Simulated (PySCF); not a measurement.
Gas-phase reaction: InF₃ + Cl → InCl + 3 F

Method: PySCF energies plus ideal-gas RRHO corrections (1 bar). † marks an energy on the PBE0/def2-TZVP geometry and frequencies; other levels use their own. MP2 and CCSD(T) freeze the core. Open shells (unrestricted): Cl (multiplicity 2, electronic degeneracy 6), F (multiplicity 2, electronic degeneracy 6); the rest are closed-shell singlets. Spin-orbit splitting is ignored; it lowers the true energy and changes the entropy of Cl, F. B3LYP is the form with VWN-RPA correlation. In: scalar-relativistic def2 core potential, no spin-orbit coupling. MP2 isn't extrapolated to the basis-set limit; its ΔH°(298 K) is 801.1 kJ in def2-SVP and 805.7 kJ in def2-TZVPP. CCSD(T) isn't extrapolated to the basis-set limit; its ΔH°(298 K) is 710.1 kJ in def2-SVP and 743.2 kJ in def2-TZVPP. The harmonic model lacks anharmonicity and excited electronic states, which grow with temperature; levels with a mode under 35 cm⁻¹ are left out.

ΔH° and ΔS° at 298 K: B3LYP/def2-TZVP† 733 kJ, 252 J/K; CCSD(T)/def2-SVP† 710 kJ, 252 J/K; CCSD(T)/def2-TZVPP† 743 kJ, 252 J/K; MP2/def2-TZVPP† 806 kJ, 252 J/K; PBE0/def2-TZVP 729 kJ, 252 J/K.

Problem. With the heat capacities included, give log10 K (1 bar) at 500, 1000, 1800, 2000, 2500 K from B3LYP/def2-TZVP†, CCSD(T)/def2-SVP†, CCSD(T)/def2-TZVPP†, MP2/def2-TZVPP†, PBE0/def2-TZVP.

Solution. 
```json
[
 {"T (K)": "500", "B3LYP/def2-TZVP†": "-63.4", "CCSD(T)/def2-SVP†": "-61.0", "CCSD(T)/def2-TZVPP†": "-64.5", "MP2/def2-TZVPP†": "-71.0", "PBE0/def2-TZVP": "-63.0"},
 {"T (K)": "1000", "B3LYP/def2-TZVP†": "-25.1", "CCSD(T)/def2-SVP†": "-23.9", "CCSD(T)/def2-TZVPP†": "-25.6", "MP2/def2-TZVPP†": "-28.9", "PBE0/def2-TZVP": "-24.9"},
 {"T (K)": "1800", "B3LYP/def2-TZVP†": "-8.1", "CCSD(T)/def2-SVP†": "-7.4", "CCSD(T)/def2-TZVPP†": "-8.4", "MP2/def2-TZVPP†": "-10.2", "PBE0/def2-TZVP": "-8.0"},
 {"T (K)": "2000", "B3LYP/def2-TZVP†": "-6.0", "CCSD(T)/def2-SVP†": "-5.4", "CCSD(T)/def2-TZVPP†": "-6.2", "MP2/def2-TZVPP†": "-7.9", "PBE0/def2-TZVP": "-5.9"},
 {"T (K)": "2500", "B3LYP/def2-TZVP†": "-2.2", "CCSD(T)/def2-SVP†": "-1.7", "CCSD(T)/def2-TZVPP†": "-2.4", "MP2/def2-TZVPP†": "-3.7", "PBE0/def2-TZVP": "-2.1"}
]
```
